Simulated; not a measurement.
## 2H-NbOSe monolayer in a perpendicular field

What dipole does a perpendicular field induce in the 2H-NbOSe monolayer? A positive field points along +c.

Main program and level: unnamed code; plane-wave DFT, PBE-D3(BJ), built-in PAW.

This is a report of a sequence of runs, with most program output left out.

### 1. Set-up

The cell holds 3 atoms: 1 Se, 1 Nb and 1 O. Its edges and angles: a = 3.210 Å, b = 3.210 Å, c = 37.159 Å, α = 90.0°, β = 90.0°, γ = 120.0°. Vacuum lies along c.

### 2. Relaxing the slab

The starting cell is a guess, so the in-plane lattice and the atoms are relaxed first, with the slab cut off from its images along the normal.

Input file input.yaml:

```yaml
crystal:
  lattice:
    - [3.210232, 0.0, 0.0]
    - [-1.605116, 2.780142464, 0.0]
    - [0.0, 0.0, 37.1592870723]
  atoms:
    - { symbol: Se, position: [0.3333333333, 0.6666666667, 0.4588354983] }
    - { symbol: Nb, position: [0.0, 0.0, 0.5115238329], spin: 1.0 }
    - { symbol: O, position: [0.3333333333, 0.6666666667, 0.5411645017] }
  periodic: [true, true, false]
magnetization:
  spin_polarized: true
kpoints:
  mp_grid: { grid: [12, 12, 1] }
hamiltonian:
  xc: pbe
  dispersion: d3bj
scf:
  occupations: { method: fermi_dirac, width: 0.05 }
  convergence: { dr2_threshold: 1.0e-09 }
relax:
  f_tol: 0.004
  max_steps: 90
  cell: {}
output:
  write_potential: true
  write_density: true
  volumetric_format: npy
```

The run is started by

```
> dft run input.yaml --threads 2 --pin off --max-ram 3072MiB --backend cpu --events-out ev --progress --plain --runs-dir out
```

The job ended after 2 min (2 threads of Arm Neoverse V1, shared host; peak memory 0.69 GiB).

Step by step:

```
step  energy less that of the first step (eV)  largest force component (eV/Å)  volume (Å³)
   1                                   0.0000                          1.8839       331.64
   2                                  -0.1144                          1.9325       330.91
   3                                  -0.2174                          0.2684       330.03
   4                                  -0.2208                          0.0359       329.02
   5                                  -0.2209                          0.0058       328.94
   6                                  -0.2209                          0.0005       328.97
  7*                                  -0.2203                          0.0005       328.97
```

Relaxation steps marked * repeat the geometry before them on a plane-wave basis chosen anew for their cell, so energy and pressure can jump there.

Forces are held to the 6 operations that the run works with; a distortion that breaks them can't arise in this run.

```
cell as run  before  after  change
      a (Å)   3.210  3.197  -0.4 %
      b (Å)   3.210  3.197  -0.4 %
```

The atoms that moved most (Å, along periodic axes as changes of fractional coordinates times the final cell, across vacuum about the mean position):

```
atom     dx     dy      dz  length
 Se1  0.000  0.000   0.119   0.119
  O3  0.000  0.000  -0.106   0.106
 Nb2  0.000  0.000  -0.013   0.013
```

The relaxed structure:

```
Se Nb O
1.0
     3.19725    0.00000    0.00000
    -1.59863    2.76890    0.00000
     0.00000    0.00000   37.15929
Se Nb O
1 1 1
Direct
  0.33333 0.66667 0.46204
  0.00000 0.00000 0.51118
  0.33333 0.66667 0.53830
```

This step gave:

| Item | Value |
| --- | --- |
| energy at zero smearing | -10591.5194 eV |
| total moment | 0.6595 μB |
| site moments | 0.002223, 0.2416, 0.08042 μB |

Site moment by atom:

```
atom  site moment (μB)
 Se1             0.002
 Nb2             0.242
  O3             0.080
```

The lattice constant a goes from 3.210 to 3.197 Å.

### 3. Single point, field 0

A sawtooth potential applies the field, turning back in the middle of the vacuum. With the dipole correction the typed value is the field outside the slab. The induced dipole is small, so the SCF threshold is tight.

The cell differs from the one that the last finished run ended in (c 37.159 → 20.834 Å).

Input file input.yaml:

```yaml
crystal:
  lattice:
    - [3.1972513959, 0.0, 0.0]
    - [-1.598625698, 2.7689009312, 0.0]
    - [0.0, 0.0, 20.8336566042]
  atoms:
    - { symbol: Se, position: [0.3333333333, 0.6666666667, 0.4319932968] }
    - { symbol: Nb, position: [0.0, 0.0, 0.5196393063], spin: 0.24 }
    - { symbol: O, position: [0.3333333333, 0.6666666667, 0.5680067032], spin: 0.08 }
magnetization:
  spin_polarized: true
kpoints:
  mp_grid: { grid: [18, 18, 1] }
  band_path:
    path: [[0, 0, 0], [0.5, 0, 0], [0.33333333, 0.33333333, 0], [0, 0, 0]]
    npoints: 16
hamiltonian:
  xc: pbe
  dispersion: d3bj
scf:
  occupations: { method: fermi_dirac, width: 0.02585 }
  convergence: { dr2_threshold: 1.0e-10 }
efield:
  axis: 3
  dipole_correction: true
  ramp_position: 0.97
  ramp_width: 0.06
  amplitude: 0
output:
  dos: { projected: true, e_range: [-6, 5] }
  write_potential: true
  write_density: true
  volumetric_format: npy
  elf: true
```

It took 34 s on 2 threads; peak memory 0.65 GiB; 66 s of CPU time.

This step gave:

- energy at zero smearing: -10591.5195 eV
- total moment: 0.6608 μB
- site moments: 0.002972, 0.2433, 0.07878 μB
- work function, upper face: 5.524 eV
- work function, lower face: 5.071 eV
- dipole along the normal: -0.02215 e·Å
- step between the vacuum levels: 0.4527 eV

Running mean over a fixed 2.7 Å (it still follows the layers) of the planar mean; the ramp of the sawtooth is left out. Electron's electrostatic potential energy less the Fermi level against z:

```
z (Å)  electron's electrostatic potential energy less the Fermi level (eV)
  3.0                                                                 5.07
  3.5                                                                 5.07
  4.0                                                                 5.07
  4.5                                                                 5.07
  5.0                                                                 5.07
  5.5                                                                 5.06
  6.0                                                                 5.02
  6.5                                                                 4.84
  7.0                                                                 3.99
  7.5                                                                 2.28
  8.0                                                                0.393
  8.5                                                                -1.43
  9.0                                                                -3.75
  9.5                                                                -7.51
 10.0                                                                -10.2
 10.5                                                                -11.2
 11.0                                                                -10.8
 11.5                                                                -9.17
 12.0                                                                -5.79
 12.5                                                                -1.31
 13.0                                                                 2.24
 13.5                                                                 4.54
 14.0                                                                 5.38
 14.5                                                                 5.50
 15.0                                                                 5.52
 15.5                                                                 5.52
 16.0                                                                 5.52
 16.5                                                                 5.52
 17.0                                                                 5.52
 17.5                                                                 5.52
```

The density of states has structure finer than the step of the table below, so its rows give means over 0.25 eV, whole bins alone (the curve runs from -6 to 1.99 eV). Peaks (eV: height): total -5.860: 7.99, -5.010: 6.86, -4.840: 6.85, -2.140: 9.50, -2.060: 11.0, -0.460: 6.13, 0.040: 12.3; up -5.860: 5.89, -5.450: 2.64, -5.010: 5.02, -4.900: 2.92, -2.800: 2.34, -2.140: 7.75, -0.460: 6.13; down -5.670: 4.51, -4.840: 5.10, -4.760: 3.27, -4.400: 2.06, -2.060: 9.90, 0.040: 12.0.

The density of states by energy, zero at the Fermi level; means over each step; values in states/eV a cell:

```
energy (eV)  total       up   down
      -5.75   4.23     1.23   3.00
      -5.50   2.82     1.98  0.847
      -5.25   4.21     2.00   2.21
      -5.00   4.70     2.57   2.13
      -4.75   3.73     1.23   2.50
      -4.50   1.60    0.794  0.808
      -4.25   1.94    0.952  0.985
      -4.00   1.53    0.615  0.918
      -3.75  0.813    0.415  0.397
      -3.50  0.803    0.390  0.414
      -3.25  0.751    0.383  0.368
      -3.00  0.938    0.545  0.393
      -2.75   1.60    0.737  0.864
      -2.50   1.07    0.703  0.363
      -2.25   4.20     2.59   1.61
      -2.00   3.40     1.06   2.33
      -1.75   1.22    0.611  0.613
      -1.50   1.59    0.932  0.662
      -1.25   1.98    0.883   1.10
      -1.00  0.880    0.365  0.515
      -0.75  0.280  0.00205  0.278
      -0.50   2.70     2.70      0
      -0.25  0.553    0.553      0
       0.00   3.37    0.254   3.12
       0.25  0.905    0.194  0.710
       0.50  0.439    0.180  0.259
       0.75  0.358    0.161  0.197
       1.00  0.176        0  0.176
       1.25  0.147        0  0.147
       1.50  0.101    0.101      0
       1.75  0.482    0.482      0
```

Projected DOS per atom over height of the atomic layer and energy from the Fermi level. Layers: Se Nb O from below.

Ten even steps from '0' (0.01 states/eV) to '9' (2.73 states/eV), each cell a mean:
```
010
000
000
000
010
051
041
010
220
320
310
923
200
300
100
100
202
104
127
249
335
158
```
Columns: height of the atomic layer (Å) from 9 to 11.8 (not evenly spaced); rows upwards: energy from the Fermi level (eV) from -5.96 to 1.96.

Projected DOS per atom, spin up over height of the atomic layer and energy from the Fermi level. Layers: Se Nb O from below.

Values in states/eV, 22 rows by 3 columns, each cell a mean:
```
0.09 0.47 0.02
0.01 0.08 0.00
0.00 0.00 0.00
0.01 0.09 0.05
0.01 0.11 0.05
0.02 0.17 0.07
0.20 1.30 0.35
0.03 0.20 0.05
0.20 0.28 0.01
0.53 0.40 0.05
0.37 0.21 0.05
1.38 0.41 0.40
0.36 0.11 0.10
0.49 0.15 0.14
0.23 0.08 0.06
0.24 0.06 0.10
0.29 0.05 0.31
0.23 0.10 0.61
0.21 0.26 0.73
0.33 0.61 1.37
0.49 0.59 0.86
0.19 0.64 1.03
```
Columns: height of the atomic layer (Å) from 9 to 11.8 (not evenly spaced); rows upwards: energy from the Fermi level (eV) from -5.96 to 1.96.

Projected DOS per atom, spin down over height of the atomic layer and energy from the Fermi level. Layers: Se Nb O from below.

Ten even steps from '_' (0.00 states/eV) to '@' (1.47 states/eV), each cell a mean:
```
______
______
______
______
__..__
__@@::
______
______
::::__
--..__
--..__
@@::::
::____
::____
..____
..____
::__--
____--
::--@@
::--##
::::==
::++%%
```
Columns: height of the atomic layer (Å) from 9 to 11.8 (not evenly spaced); rows upwards: energy from the Fermi level (eV) from -5.96 to 1.96.

Deep bands are left out, so band numbers here count from the lowest band kept and differ from the log's. The electronic bands at the labelled points (eV, zero at the Fermi level; # counts the bands kept):

```
  point  up #5  up #6  up #7  up #8  down #5  down #6  down #7  down #8
      Γ  -0.88  -0.88   0.82   2.99    -0.66    -0.66     1.32     3.16
halfway  -2.30  -1.29  -0.25   2.08    -2.24    -1.13     0.24     2.31
      M  -2.14  -1.26  -0.52   2.12    -2.05    -1.19     0.00     2.50
halfway  -2.64  -2.15  -0.37   1.81    -2.52    -2.06     0.16     2.22
      K  -3.75  -2.18  -0.56   1.54    -3.66    -2.09     0.03     1.96
halfway  -2.46  -1.74  -0.32   2.04    -2.36    -1.61     0.17     2.31
      Γ  -0.88  -0.88   0.82   2.99    -0.66    -0.66     1.32     3.16
```

Spin density in the ca plane at fractional y = 0.667, with atoms of Se and O within 0.2 Å of it.

Ten even steps from '0' (-0.33 × 1e-2 e/Å³) to '9' (9.82 × 1e-2 e/Å³), each cell a mean:
```
00000000000000000002684100000000000000000000
00000000000000000002684100000000000000000000
00000000000000000002442100000000000000000000
00000000000000000001110221000000000000000000
00000000000000000000003883000000000000000000
00000000000000000000004993000000000000000000
00000000000000000000111231000000000000000000
00000000000000000002331000000000000000000000
```
Columns run along c (16.0 Å, from fractional 0.16 to 0.93 of the cell), rows up along a (3.2 Å). Atoms in or near the plane, at fractional coordinates: Se at (0.43, 0.33), O at (0.57, 0.33).

Valence density in the ca plane at fractional y = 0.667, with atoms of Se and O within 0.2 Å of it. It is the smooth field of the valence electrons, not physical close to the nuclei.

Ten steps, logarithmic in the rise over the least value, from '0' (0 e/Å³) to '9' (22 e/Å³), each cell a mean:
```
00000000000000000001111233210000000000000000
00000000000000000001111233210000000000000000
00000000000000000112222122221000000000000000
00000000000000000235532112344200000000000000
00000000000000001369963213576410000000000000
00000000000000001369963213576410000000000000
00000000000000001236642112454210000000000000
00000000000000000122222122221100000000000000
```
Columns run along c (16.0 Å, from fractional 0.09 to 0.86 of the cell), rows up along a (3.2 Å). Atoms in or near the plane, at fractional coordinates: Se at (0.43, 0.33), O at (0.57, 0.33).

Electrostatic potential energy in the ca plane at fractional y = 0.667, with atoms of Se and O within 0.2 Å of it. With pseudopotentials it is smooth inside the atoms' cores, unlike the true potential.

Ten even steps from '0' (-22 eV) to '9' (5 eV), each cell a mean:
```
99999999999999999988886411468999999999999999
99999999999999999988886411468999999999999999
99999999999999999875567544578999999999999999
99999999999999998611115776424899999999999999
99999999999999998414412776000499999999999999
99999999999999998315512786000399999999999999
99999999999999998611115776412799999999999999
99999999999999999864456644678999999999999999
```
Columns run along c (16.0 Å, from fractional 0.09 to 0.86 of the cell; values clipped at the 3rd and 97th percentile), rows up along a (3.2 Å). Atoms in or near the plane, at fractional coordinates: Se at (0.43, 0.33), O at (0.57, 0.33).

The work function of the upper face is 5.52 eV.

### 4. Single point, field 0.1 V/Å

input.yaml: that of step 3 with these lines changed.

```diff
@@ -27,5 +27,4 @@
   ramp_width: 0.06
-  amplitude: 0
+  amplitude: 0.1
 output:
-  dos: { projected: true, e_range: [-6, 5] }
   write_potential: true
@@ -33,2 +32 @@
   volumetric_format: npy
-  elf: true
```

Wall time 33 s (2 threads); peak memory 0.65 GiB.

The dipole is -9.6e-5 e·Å, 0.0221 e·Å from its value without field.

### 5. Atoms held, field -0.1 V/Å

input.yaml: that of step 4 with these lines changed.

```diff
@@ -27,3 +27,3 @@
   ramp_width: 0.06
-  amplitude: 0.1
+  amplitude: -0.1
 output:
```

Elapsed: 33 s, on 2 threads; peak memory 0.65 GiB; 64 s of CPU time.

The dipole is -0.0442 e·Å, -0.0220 e·Å from its value without field.

### 6. Response, atoms held

This step: plane-wave DFT, PBE-D3(BJ), built-in PAW; response to a field along the normal, atoms held.

The dipoles give the slope, and the difference of two potentials shows where the field is screened.

Numbers from this step:

```yaml
equivalent_conductor_thickness_p_eps_0ae: 4.505 Å
distance_between_the_outer_atoms: 2.834 Å
```

Table of dipole of the cell by applied field:

```
applied field (V/Å)  dipole of the cell (e·Å)
            -0.1000                   -0.0442
             0.0000                   -0.0221
             0.1000                   -9.6e-5
```

The total moment stays at 0.661 μB for applied field from -0.1 to 0.1 V/Å.

Local field over the applied field, running mean. From the potentials at -0.1 and 0.1 V/Å; running mean over 2.5 Å. Table of local field over applied field by z:

```
z (Å)  local field over applied field
 4.05                           1.000
 4.34                           0.999
 4.77                           0.998
 5.06                           0.995
 5.50                           0.988
 5.79                           0.977
 6.08                           0.958
 6.51                           0.903
 6.80                           0.842
 7.09                           0.761
 7.52                           0.617
 7.81                           0.514
 8.25                           0.355
 8.54                           0.252
 8.83                           0.166
 9.26                          0.0856
 9.55                          0.0613
 9.84                          0.0477
10.27                          0.0420
10.56                          0.0582
11.00                           0.114
11.28                           0.171
11.57                           0.242
12.01                           0.367
12.30                           0.466
12.59                           0.571
13.02                           0.720
13.31                           0.805
13.74                           0.907
14.03                           0.949
14.32                           0.973
14.76                           0.991
15.05                           0.995
15.34                           0.998
15.77                           0.999
16.06                           1.000
16.49                           1.000
16.78                           1.000
```

Electrons, planar mean, per unit field. The induced electron density by z:

z (Å), induced electron density (e/Å³ per V/Å) and a bar from the least value:
```
     4.05    0.00000 ###############
     4.34    0.00000 ###############
     4.77    0.00001 ###############
     5.06    0.00002 ###############
     5.50    0.00005 ###############
     5.79    0.00010 ###############
     6.08    0.00020 ################
     6.51    0.00049 #################
     6.80    0.00086 ###################
     7.09    0.00146 #####################
     7.52    0.00280 ###########################
     7.81    0.00357 ##############################
     8.25    0.00281 ###########################
     8.54    0.00141 #####################
     8.83    0.00101 ###################
     9.26    0.00109 ####################
     9.55    0.00055 #################
     9.84   -0.00088 ###########
    10.27   -0.00135 #########
    10.56    0.00013 ################
    11.00    0.00076 ##################
    11.28   -0.00065 ############
    11.57   -0.00228 #####
    12.01   -0.00175 ########
    12.30   -0.00341 #
    12.59   -0.00357 
    13.02   -0.00200 #######
    13.31   -0.00114 ##########
    13.74   -0.00044 #############
    14.03   -0.00022 ##############
    14.32   -0.00011 ###############
    14.76   -0.00003 ###############
    15.05   -0.00002 ###############
    15.34   -0.00001 ###############
    15.77    0.00000 ###############
    16.06    0.00000 ###############
    16.49    0.00000 ###############
    16.78    0.00000 ###############
```

By hand: between -0.1 and 0.1 V/Å the dipole changes by 0.04408 e·Å, a slope of 0.2204 e·Å²/V. A perfect conductor of thickness t has p = ε₀AEt, so t = 180.95 × 0.2204 / 8.853 = 4.51 Å (e/ε₀ = 180.95 V·Å, A in Å²).

The induced dipole is that of a conductor 4.51 Å thick.

### 7. Summary of results

- gap without field: none
- work function, upper face: 5.52 eV
- step between the vacuum levels: 0.453 eV
- equivalent conductor thickness, atoms held: 4.51 Å

What this shows: The induced dipole equals that of a perfect conductor 4.51 Å thick, while the outer atoms lie 2.83 Å apart. The two faces differ: the vacuum level above lies 0.45 eV higher than the one below. There is no gap over 0.03 eV, with or without the field. For an open d or f shell that can be the fault of a semilocal functional without a Hubbard term. The magnetic order is the one reached from the typed start; other orders were not compared. Spin-orbit coupling is left out.

[Logs are printed without paths, hosts, clocks, repeated set-up lines and the standing remarks that a program may print on its own settings, such as how far it seeks lower states.]

[Hosts, paths, dates, database ids (printed as entryN), source tags and the programs' standing remarks are cut or masked in the printed files.]

[Maps of the electrostatic potential energy from the program leave out the sawtooth potential of an applied field or a dipole correction, so their vacuum need not be flat; planar profiles and work functions include it.]
